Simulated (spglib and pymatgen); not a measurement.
## ErNiB₄ in Pbam

```cif
data_B16Er4Ni4
_chemical_formula_sum 'Er4 Ni4 B16'
_space_group_name_H-M_alt 'Pbam'
_space_group_IT_number 55
_space_group_name_Hall '-P 2 2ab'
_cell_length_a 5.84312
_cell_length_b 11.32834
_cell_length_c 3.36274
_cell_angle_alpha 90.000
_cell_angle_beta 90.000
_cell_angle_gamma 90.000
loop_
_space_group_symop_operation_xyz
  'x, y, z'
  '-x, -y, -z'
  '-x, -y, z'
  'x, y, -z'
  'x+1/2, -y+1/2, -z'
  '-x+1/2, y+1/2, z'
  '-x+1/2, y+1/2, -z'
  'x+1/2, -y+1/2, z'
loop_
_atom_site_label
_atom_site_type_symbol
_atom_site_symmetry_multiplicity
_atom_site_Wyckoff_symbol
_atom_site_fract_x
_atom_site_fract_y
_atom_site_fract_z
_atom_site_occupancy
Er1 Er 4 g 0.12721 0.34992 0.00000 1
Ni1 Ni 4 g 0.13375 0.08807 0.00000 1
B1 B 4 h 0.28473 0.18490 0.50000 1
B2 B 4 h 0.36252 0.03318 0.50000 1
B3 B 4 h 0.38659 0.45284 0.50000 1
B4 B 4 h 0.47901 0.30876 0.50000 1
```

Problem. How many optical modes are there at Γ, of which symmetry, and which show in IR and Raman spectra?

Solution. Point group mmm, 24 atoms in the primitive cell, 72 modes. Γ = 12Ag + 12B1g + 6B2g + 6B3g + 6Au + 6B1u + 12B2u + 12B3u. Acoustic: B1u + B2u + B3u. IR active: 5B1u + 11B2u + 11B3u. Raman active: 12Ag + 12B1g + 6B2g + 6B3g. Silent: 6Au. (Labels as in phonopy's character tables, standard setting.)

Problem. Which tensor components does the point group allow?

Solution. 
| Item | Result |
|---|---|
| Point group | mmm |
| Centre of inversion | yes |
| Chiral (Sohncke) group | no |
| Spontaneous polarisation | forbidden |
| Dielectric tensor | 3 independent; non-zero ε11, ε22, ε33 |
| Piezoelectric tensor | all zero |
| Elastic tensor | 9 independent; non-zero C11, C12, C13, C22, C23, C33, C44, C55, C66 |

(Cartesian frame: a along x, b in the xy plane; Voigt indices.)

Structure: Materials Project mp-1192068, relaxed with DFT. Worked out with spglib and pymatgen to 0.01 Å.
